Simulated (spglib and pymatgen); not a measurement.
# Ca(ZnGe)₂: one structure

```
Ca(ZnGe)2
1.0
   -2.13025     2.13025     5.29632
    2.13025    -2.13025     5.29632
    2.13025     2.13025    -5.29632
Ca Zn Ge
1 2 2
Direct
  0.00000   0.00000   0.00000
  0.25000   0.75000   0.50000
  0.75000   0.25000   0.50000
  0.38259   0.38259   0.00000
  0.61741   0.61741   0.00000
```

Q: Compute the reciprocal basis b1, b2, b3 (a_i·b_j = 2π δ_ij).

A: rows in 1/Å:
```
0.0000  1.4748  0.5932
1.4748  0.0000  0.5932
1.4748  1.4748  0.0000
```

Zone volume 2.580 Å⁻³.

Q: Reduce the Γ-centred 7×7×7 Monkhorst–Pack mesh by symmetry and time reversal: how many points are left?

A: 40 of 343.

Q: Give a standard band path and its points in this reciprocal basis.

A: Several could match; the one computed here: the path of Hinuma et al. (seekpath, lattice type tI2): Γ–X, X–P, P–N, N–Γ, Γ–M, M–S, S_0–Γ, X–R, G–M.

| point | k1 | k2 | k3 |
|---|---|---|---|
| Γ | 0.0000 | 0.0000 | 0.0000 |
| X | 0.0000 | 0.0000 | 0.5000 |
| P | 0.2500 | 0.2500 | 0.2500 |
| N | 0.0000 | 0.5000 | 0.0000 |
| M | 0.5000 | 0.5000 | -0.5000 |
| S | 0.2904 | 0.7096 | -0.2904 |
| S_0 | -0.2904 | 0.2904 | 0.2904 |
| R | -0.0809 | 0.0809 | 0.5000 |
| G | 0.5000 | 0.5000 | -0.0809 |

Coordinates from mp-13911 of the Materials Project (computed, not measured). Analysis: spglib and pymatgen, 0.01 Å.
